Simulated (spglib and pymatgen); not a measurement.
## Ta2Se3 structure problem

```cif
data_Se6Ta4
_chemical_formula_sum 'Ta4 Se6'
_space_group_name_H-M_alt 'P21/m'
_space_group_IT_number 11
_space_group_name_Hall '-P 2yb'
_cell_length_a 6.62382
_cell_length_b 3.42564
_cell_length_c 9.27578
_cell_angle_alpha 90.000
_cell_angle_beta 104.453
_cell_angle_gamma 90.000
loop_
_atom_site_label
_atom_site_type_symbol
_atom_site_symmetry_multiplicity
_atom_site_Wyckoff_symbol
_atom_site_fract_x
_atom_site_fract_y
_atom_site_fract_z
_atom_site_occupancy
Ta1 Ta 2 e 0.11310 0.75000 0.63298 1
Ta2 Ta 2 e 0.32471 0.75000 0.00099 1
Se1 Se 2 e 0.27164 0.25000 0.48806 1
Se2 Se 2 e 0.03267 0.25000 0.84230 1
Se3 Se 2 e 0.47562 0.25000 0.20496 1
```

Task: List the strongest reflections for Cu Kα radiation (λ = 1.54184 Å).

Result: Simulated powder pattern, Cu Kα, λ = 1.54184 Å (kinematic, ideal powder, no thermal factors, no anomalous dispersion; the 30 strongest lines at most, above 1 %, up to 2θ = 90°):

| 2θ (°) | d (Å) | I/Imax (%) | hkl |
|---|---|---|---|
| 9.85 | 8.982 | 9.9 | (001) |
| 14.83 | 5.972 | 100 | (-1 0 1) |
| 19.77 | 4.491 | 21 | (002) |
| 26.93 | 3.311 | 15 | (102) |
| 27.09 | 3.292 | 15 | (-2 0 1) |
| 27.87 | 3.201 | 21 | (011) |
| 29.56 | 3.022 | 24 | (110) |
| 31.89 | 2.807 | 13 | (201) |
| 32.35 | 2.767 | 23 | (111) |
| 32.88 | 2.724 | 31 | (012) |
| 33.75 | 2.656 | 15 | (-1 1 2) |
| 35.55 | 2.525 | 15 | (-2 0 3) |
| 37.79 | 2.381 | 48 | (112) |
| 37.91 | 2.374 | 31 | (-2 1 1) |
| 38.34 | 2.348 | 35 | (202) |
| 39.05 | 2.307 | 24 | (-1 0 4) |
| 39.81 | 2.264 | 84 | (-1 1 3) |
| 40.06 | 2.251 | 13 | (-2 1 2) |
| 41.60 | 2.171 | 35 | (211) |
| 42.03 | 2.150 | 25 | (-3 0 2) |
| 45.06 | 2.012 | 15 | (113) |
| 46.02 | 1.972 | 15 | (301) |
| 49.09 | 1.856 | 38 | (-3 1 1) |
| 50.96 | 1.792 | 12 | (-2 1 4) |
| 53.50 | 1.713 | 28 | (020) |
| 63.26 | 1.470 | 11 | (115) |
| 67.72 | 1.384 | 14 | (222) |
| 70.26 | 1.340 | 11 | (-3 2 2) |
| 74.09 | 1.280 | 16 | (-4 1 5) |
| 78.15 | 1.223 | 10.0 | (-2 1 7) |

Coordinates from mp-9983 of the Materials Project (computed, not measured). Analysis: spglib and pymatgen, 0.01 Å.
